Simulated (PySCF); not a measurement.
Gas-phase reaction: BO + 2 Cl → BCl2 + O

Energies from PySCF, thermal terms from the rigid-rotor harmonic-oscillator model, ideal gas at 1 bar. 'Table' is the NASA 1993 thermochemical table (part measured, part estimated). After a fit of one offset per element over all species, the range-separated, M06-2X, PBE0/def2-QZVP and CCSD(T)/def2-TZVPP enthalpies, where run, lie to one side of the table for BO (+18 kJ/mol), BCl2 (+48 kJ/mol): a fault of the table's entry, another state or a shared error of the levels is possible; this was not checked at source. † marks an energy on the PBE0/def2-TZVP geometry and frequencies; other levels use their own. MP2 and CCSD(T) freeze the core. 6-31G* has spherical d functions here. Open shells (unrestricted): BO (multiplicity 2), Cl (multiplicity 2, electronic degeneracy 6), BCl2 (multiplicity 2), O (multiplicity 3, electronic degeneracy 9). Spin-orbit splitting is ignored; it lowers the true energy and changes the entropy of Cl, O. B3LYP is the form with VWN-RPA correlation. MP2 isn't extrapolated to the basis-set limit; its ΔH°(298 K) is -15.0 kJ in def2-SVP and -33.9 kJ in def2-TZVPP. CCSD(T) isn't extrapolated to the basis-set limit; its ΔH°(298 K) is -27.1 kJ in def2-SVP and -40.9 kJ in def2-TZVPP. The harmonic model lacks anharmonicity and excited electronic states, which grow with temperature; levels with a mode under 35 cm⁻¹ are left out. The table's entry may be an old estimate for BO, BCl2 (not checked at source).

| level | ΔH°(298 K), kJ | minus table | ΔG°(1400 K), kJ |
|---|---|---|---|
| table | -72.9 | - | 69.0 |
| B3LYP/6-31G* | -28.5 | 44.4 | 122.3 |
| B3LYP/def2-TZVP† | -31.0 | 41.9 | 120.3 |
| BLYP/def2-TZVP† | -5.5 | 67.4 | 145.8 |
| CCSD(T)/def2-SVP† | -27.1 | 45.8 | 124.1 |
| HF/def2-TZVP† | -97.7 | -24.8 | 53.5 |
| MP2/def2-SVP† | -15.0 | 57.9 | 136.2 |
| PBE/def2-SVP | -45.0 | 27.9 | 105.8 |
| PBE/def2-TZVP† | -47.2 | 25.7 | 104.1 |
| PBE0/def2-SVP† | -70.2 | 2.7 | 81.1 |
| ωB97M-V/def2-TZVP† | -56.8 | 16.1 | 94.4 |
| ωB97X-V/def2-TZVP† | -62.1 | 10.8 | 89.1 |
